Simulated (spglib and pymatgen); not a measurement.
Space group P6₃/mmc (No. 194); a = b = 6.4064 Å, c = 5.0916 Å, α = β = 90.00°, γ = 120.00°

```
atom  site  symmetry       x       y       z
----  ----  --------  ------  ------  ------
Mg      6h       mm2  0.1666  0.3332  0.2500
Sc      2d      -6m2  0.6667  0.3333  0.2500
```

**Question.** How many optical modes are there at Γ, of which symmetry, and which show in IR and Raman spectra?

**Answer.** Point group 6/mmm, 8 atoms in the primitive cell, 24 modes. Γ = A1g + A2g + 2B1g + E1g + 3E2g + 2A2u + B1u + B2u + 3E1u + E2u. Acoustic: A2u + E1u. IR active: A2u + 2E1u. Raman active: A1g + E1g + 3E2g. Silent: A2g + 2B1g + B1u + B2u + E2u. (Labels as in phonopy's character tables, standard setting.)

The structure is the DFT-relaxed one (GGA, GGA+U or r2SCAN) of Materials Project entry mp-864937. Analysis: spglib and pymatgen, 0.01 Å.
